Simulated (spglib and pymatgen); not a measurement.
Space group Pnma (No. 62); a = 5.9215 Å, b = 5.3381 Å, c = 6.4085 Å, α = β = γ = 90.00°

```csv
atom,site,symmetry,x,y,z
Gd,4c,.m.,0.0100,0.2500,0.3372
B,8d,1,0.1335,0.5823,0.0404
Os,4c,.m.,0.1777,0.2500,0.8162
```

Question: Compute the powder pattern for Mo Kα radiation (λ = 0.71073 Å).

Answer: Simulated powder pattern, Mo Kα, λ = 0.71073 Å (kinematic, ideal powder, no thermal factors, no anomalous dispersion; the 30 strongest lines at most, above 1 %, up to 2θ = 45°):

```
2θ (°)  d (Å)  I/Imax (%)    hkl
------  -----  ----------  -----
12.10   3.372          13  (111)
12.73   3.204          30  (002)
14.49   2.818          22  (102)
15.20   2.688          16  (201)
15.30   2.669          65  (020)
15.78   2.589          28  (210)
16.40   2.492          79  (112)
17.03   2.401         100  (211)
19.96   2.051          24  (022)
20.33   2.014          15  (212)
21.13   1.938          19  (122)
21.63   1.894          14  (221)
21.72   1.886          13  (301)
21.78   1.881          22  (113)
26.57   1.547         9.2  (104)
26.67   1.540          11  (321)
26.95   1.525         8.4  (230)
27.32   1.505          18  (132)
27.68   1.485          19  (114)
27.72   1.484          26  (231)
28.38   1.450          22  (303)
28.53   1.442         8.6  (401)
29.57   1.392          11  (411)
30.80   1.338          10  (124)
30.89   1.335         9.5  (040)
32.40   1.274          32  (323)
32.53   1.269          12  (421)
35.45   1.167        10.0  (134)
38.14   1.088         9.5  (512)
42.44   0.982          13  (343)
```

Coordinates from mp-1188331 of the Materials Project (computed, not measured). Worked out with spglib and pymatgen to 0.01 Å.
